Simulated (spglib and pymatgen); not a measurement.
Space group P-62m (No. 189); a = b = 7.447 Å, c = 4.115 Å, α = β = 90.00°, γ = 120.00°

```csv
atom,site,symmetry,x,y,z
Sm,3f,m2m,0.0000,0.4114,0.0000
Mg,3g,m2m,0.2416,0.2416,0.5000
Pt,1a,-62m,0.0000,0.0000,0.0000
Pt,2d,-6..,0.3333,0.6667,0.5000
```

All Mg atoms are moved by 0.15 Å along [001], the rest is kept.

Which space group has the crystal after this change?

Trigonal, point group 3m (order 6, from 12), Pearson symbol hP9. (No energy is implied.) Sites in one of the equivalent settings:

Space group P31m (No. 157); a = 7.4466 Å, b = 7.4466 Å, c = 4.1146 Å, α = 90.00°, β = 90.00°, γ = 120.00°

```json
[
 {"atom": "Sm", "site": "3c", "symmetry": "..m", "x": "0.0000", "y": "0.4114", "z": "0.0000"},
 {"atom": "Mg", "site": "3c", "symmetry": "..m", "x": "0.2416", "y": "0.2416", "z": "0.5365"},
 {"atom": "Pt", "site": "1a", "symmetry": "3.m", "x": "0.0000", "y": "0.0000", "z": "0.0000"},
 {"atom": "Pt", "site": "2b", "symmetry": "3..", "x": "0.3333", "y": "0.6667", "z": "0.5000"}
]
```

Coordinates from mp-16645 of the Materials Project (computed, not measured). By spglib and pymatgen, symprec 0.01 Å.
